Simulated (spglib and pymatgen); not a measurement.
# AsPdS in P2₁3

Space group P2₁3 (No. 198); a = 5.993 Å, b = 5.993 Å, c = 5.993 Å, α = 90.00°, β = 90.00°, γ = 90.00°

```
atom  site  symmetry       x       y       z
----  ----  --------  ------  ------  ------
As      4a       .3.  0.6119  0.6119  0.6119
Pd      4a       .3.  0.0008  0.0008  0.0008
S       4a       .3.  0.3940  0.3940  0.3940
```

The cell is strained by -2 % along [111]; perpendicular directions and fractional coordinates are kept.

Question: Which space group has the crystal after this change?

Answer: Trigonal, point group 3 (order 3, from 12), Pearson symbol hR12. (No energy is implied.) Sites in one of the equivalent settings:

Space group R3, hexagonal axes (No. 146); a = b = 8.4757 Å, c = 10.1729 Å, α = β = 90.00°, γ = 120.00°

| atom | site | symmetry | x | y | z |
|---|---|---|---|---|---|
| As | 3a | 3. | 0.0000 | 0.0000 | 0.6119 |
| As | 9b | 1 | 0.2587 | 0.2413 | 0.1294 |
| Pd | 9b | 1 | 0.1677 | 0.3338 | 0.3331 |
| Pd | 3a | 3. | 0.0000 | 0.0000 | 0.0008 |
| S | 9b | 1 | 0.4040 | 0.0960 | 0.2020 |
| S | 3a | 3. | 0.0000 | 0.0000 | 0.3940 |

The structure is the DFT-relaxed one (GGA, GGA+U or r2SCAN) of Materials Project entry mp-10848. Worked out with spglib and pymatgen to 0.01 Å.
